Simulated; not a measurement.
## Transmission past a defect: armchair graphene nanoribbon (N = 4, H edges), Pt in place of one edge or surface C

What does the defect do to the conductance?

Main program and level: unnamed code; DFT PBE, plane waves, PAW; relaxation of a wire's period, in the first sound run; inputs show where later runs differ.

Most raw output is cut from this account.

## Step 1: Set-up

The cell holds 12 atoms: 8 C and 4 H. Its edges and angles: a = 12.543 Å, b = 7.000 Å, c = 4.260 Å, α = 90.0°, β = 90.0°, γ = 90.0°. Vacuum lies along a and b. The structure's axis is c.

## Step 2: The relaxed wire

Band widths follow the bond lengths, so the wire is relaxed first. The atoms and the third cell vector are free; the box across stays fixed as vacuum. A Fermi-Dirac smearing is set since the result may be a metal. The pressure printed is a third of the stress's trace over the whole box, vacuum included; only the stress along the axis is relaxed.

input.yaml reads:

```yaml
crystal:
  lattice:
    - [12.543, 0.0, 0.0]
    - [0.0, 7.0, 0.0]
    - [0.0, 0.0, 4.26]
  atoms:
    - { symbol: C, position: [0.352917738, 0.5, 0.0] }
    - { symbol: C, position: [0.549004172, 0.5, 0.0] }
    - { symbol: C, position: [0.352917738, 0.5, 0.333333333] }
    - { symbol: C, position: [0.549004172, 0.5, 0.333333333] }
    - { symbol: H, position: [0.720925025, 0.5, 0.374413146] }
    - { symbol: H, position: [0.279040102, 0.5, 0.458920188] }
    - { symbol: C, position: [0.450960955, 0.5, 0.5] }
    - { symbol: C, position: [0.647047389, 0.5, 0.5] }
    - { symbol: C, position: [0.450960955, 0.5, 0.833333333] }
    - { symbol: C, position: [0.647047389, 0.5, 0.833333333] }
    - { symbol: H, position: [0.279040102, 0.5, 0.874413146] }
    - { symbol: H, position: [0.720925025, 0.5, 0.958920188] }
kpoints:
  mp_grid: { grid: [1, 1, 19] }
scf:
  occupations: { method: fermi_dirac, width: 0.05 }
hamiltonian:
  xc: pbe
relax:
  cell: { fix: [a, b, alpha, beta, gamma] }
  max_steps: 60
```

The run is started by

```sh
$ dft run input.yaml --threads 8 --pin off --max-ram 16384MiB --backend cpu --events-out ev --progress --plain --runs-dir out
```

Elapsed: 5.9 s, on 8 threads of Arm Neoverse V1, shared host; peak memory 0.92 GiB.

Step by step:

| step | energy less that of the first step (eV) | largest force component (eV/Å) | pressure (GPa) | volume (Å³) |
| --- | --- | --- | --- | --- |
| 1 | 0.0000 | 2.6294 | 0.26 | 374.03 |
| 2 | -0.2170 | 0.8073 | 0.05 | 379.06 |
| 3 | -0.2324 | 0.0689 | 0.07 | 379.46 |
| 4 | -0.2326 | 0.0148 | 0.02 | 379.64 |
| 5 | -0.2326 | 0.0078 | 0.02 | 379.64 |
| 6* | -0.2373 | 0.0072 | 0.04 | 379.64 |

Relaxation steps marked * repeat the geometry before them on a plane-wave basis chosen anew for their cell, so energy and pressure can jump there.

Forces are held to the 8 operations that the run works with; a distortion that breaks them can't arise in this run.

```csv
cell as run,before,after,change
c (Å),4.260,4.324,+1.5 %
```

The atoms that moved most (Å, along periodic axes as changes of fractional coordinates times the final cell, across vacuum about the mean position):

```
atom      dx     dy      dz  length
 H12   0.010  0.000  -0.066   0.067
  H6  -0.010  0.000  -0.066   0.067
  H5   0.010  0.000   0.066   0.067
 H11  -0.010  0.000   0.066   0.067
  C1   0.023  0.000   0.036   0.043
  C8  -0.023  0.000   0.036   0.043
  C3   0.023  0.000  -0.036   0.043
 C10  -0.023  0.000  -0.036   0.043
```

This step gave:

* cell length along the wire: 4.324 Å

The cell's length comes to 4.324 Å with spin left out.

## Step 3: The perfect wire

This step: DFT PBE, plane waves, PAW; channels and complex bands of a perfect wire.

At the relaxed period the Bloch states of the perfect wire are found at each energy: those that move forward count the open channels, and those that decay describe how a disturbance dies away inside the wire itself. An energy step of 0.05 eV is too coarse for the program's thermal average, and saves time.

input.yaml reads:

```yaml
crystal:
  lattice:
    - [12.543, 0.0, 0.0]
    - [0.0, 7.0, 0.0]
    - [0.0, 0.0, 4.3239214408]
  atoms:
    - { symbol: C, position: [0.354757898, 0.5, 0.008257472] }
    - { symbol: C, position: [0.548978842, 0.5, 0.999325095] }
    - { symbol: C, position: [0.354757898, 0.5, 0.325075861] }
    - { symbol: C, position: [0.548978842, 0.5, 0.334008238] }
    - { symbol: H, position: [0.721727157, 0.5, 0.389700584] }
    - { symbol: H, position: [0.27823797, 0.5, 0.44363275] }
    - { symbol: C, position: [0.450986285, 0.5, 0.499325095] }
    - { symbol: C, position: [0.645207229, 0.5, 0.508257472] }
    - { symbol: C, position: [0.450986285, 0.5, 0.834008238] }
    - { symbol: C, position: [0.645207229, 0.5, 0.825075861] }
    - { symbol: H, position: [0.27823797, 0.5, 0.889700584] }
    - { symbol: H, position: [0.721727157, 0.5, 0.94363275] }
kpoints:
  mp_grid: { grid: [1, 1, 19] }
scf:
  occupations: { method: fermi_dirac, width: 0.05 }
hamiltonian:
  xc: pbe
output:
  transmission:
    e_range: [-1.5, 1.5]
    de: 0.05
    kmesh: [1, 1]
    reduced_basis: true
    leads: [[0, 0]]
basis:
  ecutwfc: "340 eV"
```

Elapsed: 17 s, on 8 threads; peak memory 1.2 GiB; 94 s of CPU time.

This step gave:

| Quantity | Value |
| --- | --- |
| channels at the energy nearest the Fermi level, one spin | 0 |
| slowest decay in the lead at the energy nearest the Fermi level | 0.1662 Å⁻¹ |
| band gap | 2.463 eV |

The open channels of the lead, one spin by energy, zero at the Fermi level:

```csv
energy (eV),"open channels of the lead, one spin"
-1.50,2
-1.40,1
-1.30,1
-1.20,0
-1.10,0
-1.00,0
-0.90,0
-0.80,0
-0.65,0
-0.55,0
-0.45,0
-0.35,0
-0.25,0
-0.15,0
-0.05,0
0.00,0
0.05,0
0.15,0
0.25,0
0.35,0
0.45,0
0.55,0
0.65,0
0.80,0
0.90,0
1.00,0
1.10,0
1.20,0
1.30,1
1.40,2
1.50,2
```

The slowest values at each energy, most degenerate partners merged, listed up to 1.5 1/Å. The Im kz of the slowest decaying states by energy, zero at the Fermi level:

| energy (eV) | decay 1 (Å⁻¹) | decay 2 (Å⁻¹) | decay 3 (Å⁻¹) | decay 4 (Å⁻¹) |
| --- | --- | --- | --- | --- |
| -1.400 | 0.0250 | 0.466 | 0.484 | 0.556 |
| -1.200 | 0.0936 | 0.102 | 0.478 | 0.492 |
| -1.000 | 0.124 | 0.223 | 0.489 | 0.498 |
| -0.800 | 0.143 | 0.297 | 0.497 | 0.504 |
| -0.600 | 0.156 | 0.358 | 0.505 | 0.509 |
| -0.400 | 0.164 | 0.418 | 0.511 | 0.513 |
| -0.200 | 0.167 | 0.514 | 0.516 | 0.516 |
| 0.000 | 0.166 | 0.504 | 0.518 | 0.520 |
| 0.200 | 0.162 | 0.490 | 0.520 | 0.523 |
| 0.400 | 0.153 | 0.471 | 0.522 | 0.525 |
| 0.600 | 0.140 | 0.448 | 0.522 | 0.525 |
| 0.800 | 0.120 | 0.417 | 0.522 | 0.525 |
| 1.000 | 0.0893 | 0.377 | 0.521 | 0.523 |
| 1.200 | 0.0198 | 0.314 | 0.520 | 0.520 |
| 1.400 | 0.420 | 0.516 | 0.518 | 0.563 |

By hand: a barrier of this wire, of length L, would pass T ∝ exp(−2κL) at this energy; with κ = 0.166 Å⁻¹ one decade takes ln 10 / (2κ) = 6.93 Å.

At the computed energy nearest the Fermi level there are 0 channels a spin; the gap is 2.46 eV.

## Step 4: Relaxation of the scattering region

This step: DFT PBE, plane waves, PAW; relaxation of a junction in a wire, ends held.

System of this step: armchair graphene nanoribbon (N = 4, H edges), Pt in place of one edge or surface C. The cell holds 84 atoms: 55 C, 28 H and 1 Pt. Cell: a = 12.543 Å, b = 7.000 Å, c = 30.267 Å, α = 90.0°, β = 90.0°, γ = 90.0°. Regions: held atoms, 48 atoms (32 C and 16 H); free atoms, 36 atoms (23 C, 12 H and 1 Pt). Vacuum lies along a and b. The structure's axis is c.

36 atoms at the defect are free to relax, while 48 stay where the perfect wire has them, so that the ends still repeat as a lead. The cutoff is set under the files' recommended one to save time.

input.yaml reads:

```yaml
crystal:
  lattice:
    - [12.543, 0.0, 0.0]
    - [0.0, 7.0, 0.0]
    - [0.0, 0.0, 30.2674500853]
  atoms:
    - { symbol: C, position: [0.354757898, 0.5, 0.001179639] }
    - { symbol: C, position: [0.548978842, 0.5, 0.999903585] }
    - { symbol: C, position: [0.354757898, 0.5, 0.046439409] }
    - { symbol: C, position: [0.548978842, 0.5, 0.047715463] }
    - { symbol: H, position: [0.721727157, 0.5, 0.055671512] }
    - { symbol: H, position: [0.27823797, 0.5, 0.063376107] }
    - { symbol: C, position: [0.450986285, 0.5, 0.071332156] }
    - { symbol: C, position: [0.645207229, 0.5, 0.07260821] }
[... 72 atom lines left out ...]
    - { symbol: C, position: [0.450986285, 0.5, 0.976286891] }
    - { symbol: C, position: [0.645207229, 0.5, 0.975010837] }
    - { symbol: H, position: [0.27823797, 0.5, 0.984242941] }
    - { symbol: H, position: [0.721727157, 0.5, 0.991947536] }
magnetization:
  spin_polarized: true
kpoints:
  mp_grid: { grid: [1, 1, 1] }
scf:
  occupations: { method: fermi_dirac, width: 0.1 }
hamiltonian:
  xc: pbe
relax:
  constraints:
    - { sites: [0, 1, 2, 3, 4, 5, 6, 7, 8, 9, 10, 11, 12, 13, 14, 15, 16, 17, 18, 19, 20, 21, 22, 23, 60, 61, 62, 63, 64, 65, 66, 67, 68, 69, 70, 71, 72, 73, 74, 75, 76, 77, 78, 79, 80, 81, 82, 83] }
  f_tol: 0.07
  max_steps: 30
basis:
  ecutwfc: "340 eV"
```

The job ended after 4.4 min (8 threads; peak memory 2.8 GiB; 33 min of CPU time).

Relaxation path:

| step | energy less that of the first step (eV) | largest force component (eV/Å) |
| --- | --- | --- |
| 1 | 0.0000 | 31.9227 |
| 2 | -9.4490 | 9.9712 |
| 3 | -11.5520 | 2.9454 |
| 4 | -12.0880 | 1.0480 |
| 5 | -12.3154 | 0.6833 |
| 6 | -12.4954 | 0.5994 |
| 7 | -12.6816 | 0.9007 |
| 8 | -12.9046 | 0.8456 |
| 9 | -13.1218 | 0.7258 |
| 10 | -13.2967 | 0.8916 |
| 11 | -13.4361 | 0.7960 |
| 12 | -13.5260 | 0.8247 |
| 13 | -13.6037 | 0.6116 |
| 14 | -13.6499 | 0.2653 |
| 15 | -13.6694 | 0.1431 |
| 16 | -13.6011 | 1.0645 |
| 17 | -13.6771 | 0.0550 |
| 18 | -13.6803 | 0.0642 |
| 19 | -13.6849 | 0.0649 |
| 20 | -13.6883 | 0.0561 |

Relaxation step 16 was tried and not accepted.

The atoms that moved most (Å):

```csv
atom,dx,dy,dz,length
H41,0.745,-1.979,0.525,2.179
Pt44,0.600,-1.258,-0.036,1.394
H48,-0.121,0.835,0.001,0.844
H47,0.099,-0.474,-0.030,0.485
C49,0.083,-0.327,-0.018,0.337
H54,0.037,-0.312,-0.035,0.316
C43,0.078,-0.254,-0.019,0.267
C45,0.084,-0.249,-0.004,0.262
```

This step gave:

- energy at zero smearing: -26761.6809 eV

The largest force component on a free atom ends at 0.056 eV/Å, under the limit of 0.07. Pt ends nearest to H at 1.65 Å, C at 1.84 Å and C at 1.99 Å.

(Part 1 of 2 ends here.)

[Logs are printed without paths, hosts, clocks, repeated set-up lines and the standing remarks that a program may print on its own settings, such as how far it seeks lower states.]

[Hosts, paths, dates, database ids (printed as entryN), source tags and the programs' standing remarks are cut or masked in the printed files.]
